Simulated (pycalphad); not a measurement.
**Effect of Y content in Cu-Y**

CALPHAD calculation (pycalphad, COST 507 light-alloy database (1999)), 1 atm. The data set is of 1999 and partly superseded. Amounts are mole fractions of atoms.

| alloy | liquidus (°C) | first solid | solidus (°C) | phases at 627 °C |
|---|---|---|---|---|
| Cu-0.5Y (at.%) | 1079 | fcc | 880 | fcc 0.96, CU6Y 0.04 |
| Cu-1.49Y (at.%) | 1065 | fcc | 880 | fcc 0.89, CU6Y 0.11 |
| Cu-1.99Y (at.%) | 1057 | fcc | 880 | fcc 0.85, CU6Y 0.15 |
| Cu-2.99Y (at.%) | 1040 | fcc | 880 | fcc 0.78, CU6Y 0.22 |

Database names, with the compositions (at.%) that they take in these runs: CU6Y: Cu 85-87 Y 13-15.
